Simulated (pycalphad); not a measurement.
## Phase fractions of Al-79.8W (at.%)

Source of the numbers: pycalphad with the COST 507 light-alloy database (1999); pressure 1 atm. No gas phase is included, though pure Al would boil below 2777 °C. The data set is of 1999 and partly superseded. Amounts are mole fractions of atoms. Kinetics are ignored, which matters at the lower temperatures.

```json
[
 {"T (°C)": "2777", "BCC_A2": "0.694", "LIQUID": "0.306", "AL2W": "-", "AL4W": "-"},
 {"T (°C)": "2677", "BCC_A2": "0.714", "LIQUID": "0.286", "AL2W": "-", "AL4W": "-"},
 {"T (°C)": "2577", "BCC_A2": "0.730", "LIQUID": "0.270", "AL2W": "-", "AL4W": "-"},
 {"T (°C)": "2477", "BCC_A2": "0.744", "LIQUID": "0.256", "AL2W": "-", "AL4W": "-"},
 {"T (°C)": "2377", "BCC_A2": "0.756", "LIQUID": "0.244", "AL2W": "-", "AL4W": "-"},
 {"T (°C)": "2277", "BCC_A2": "0.767", "LIQUID": "0.233", "AL2W": "-", "AL4W": "-"},
 {"T (°C)": "2177", "BCC_A2": "0.778", "LIQUID": "0.222", "AL2W": "-", "AL4W": "-"},
 {"T (°C)": "2077", "BCC_A2": "0.788", "LIQUID": "0.212", "AL2W": "-", "AL4W": "-"},
 {"T (°C)": "1977", "BCC_A2": "0.799", "LIQUID": "0.201", "AL2W": "-", "AL4W": "-"},
 {"T (°C)": "1877", "BCC_A2": "0.811", "LIQUID": "0.189", "AL2W": "-", "AL4W": "-"},
 {"T (°C)": "1777", "BCC_A2": "0.824", "LIQUID": "0.176", "AL2W": "-", "AL4W": "-"},
 {"T (°C)": "1677", "BCC_A2": "0.839", "LIQUID": "0.161", "AL2W": "-", "AL4W": "-"},
 {"T (°C)": "1577", "BCC_A2": "0.829", "LIQUID": "-", "AL2W": "0.171", "AL4W": "-"},
 {"T (°C)": "1477", "BCC_A2": "0.850", "LIQUID": "-", "AL2W": "0.150", "AL4W": "-"},
 {"T (°C)": "1377", "BCC_A2": "0.882", "LIQUID": "-", "AL2W": "0.118", "AL4W": "-"},
 {"T (°C)": "1277", "BCC_A2": "0.928", "LIQUID": "-", "AL2W": "-", "AL4W": "0.072"},
 {"T (°C)": "1177", "BCC_A2": "0.904", "LIQUID": "-", "AL2W": "-", "AL4W": "0.096"},
 {"T (°C)": "1077", "BCC_A2": "0.883", "LIQUID": "-", "AL2W": "-", "AL4W": "0.117"},
 {"T (°C)": "977", "BCC_A2": "0.865", "LIQUID": "-", "AL2W": "-", "AL4W": "0.135"},
 {"T (°C)": "877", "BCC_A2": "0.849", "LIQUID": "-", "AL2W": "-", "AL4W": "0.151"},
 {"T (°C)": "777", "BCC_A2": "0.835", "LIQUID": "-", "AL2W": "-", "AL4W": "0.165"},
 {"T (°C)": "677", "BCC_A2": "0.821", "LIQUID": "-", "AL2W": "-", "AL4W": "0.179"},
 {"T (°C)": "577", "BCC_A2": "0.809", "LIQUID": "-", "AL2W": "-", "AL4W": "0.191"},
 {"T (°C)": "477", "BCC_A2": "0.797", "LIQUID": "-", "AL2W": "-", "AL4W": "0.203"},
 {"T (°C)": "377", "BCC_A2": "0.785", "LIQUID": "-", "AL2W": "-", "AL4W": "0.215"},
 {"T (°C)": "277", "BCC_A2": "0.775", "LIQUID": "-", "AL2W": "-", "AL4W": "0.225"}
]
```

Database names, with the compositions (at.%) that they take in these runs: AL2W: Al 67 W 33; AL4W: Al 80 W 20. BCC_A2 is bcc.
